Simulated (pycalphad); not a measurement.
Effect of Al content in Mn-Al

Computed with pycalphad from the COST 507 light-alloy database (1999), at 1 atm. The database dates from 1999; later assessments differ in places, in temperatures and in the compounds included. Phase fractions are per mole of atoms. Kinetics are ignored, which matters at the lower temperatures.

```csv
alloy,liquidus (K),first solid,solidus (K),phases at 775 K
Mn-7.45Al (at.%),(withheld),bcc,(withheld),(withheld)
Mn-29.8Al (at.%),1565,bcc,1553,β-Mn 1.00
Mn-44.7Al (at.%),1506,hcp,1461,"β-Mn 0.64, AL8MN5_D810 0.36"
```

Q: What belongs in the gaps?

A: 
- Mn-7.45Al (at.%), liquidus (K): 1563
- Mn-7.45Al (at.%), solidus (K): 1558
- Mn-7.45Al (at.%), phases at 775 K: β-Mn 0.83, α-Mn 0.17

Database names, with the compositions (at.%) that they take in these runs: AL8MN5_D810: Mn 50 Al 49. The hcp model here describes the intermediate ε phase of Al-Mn.
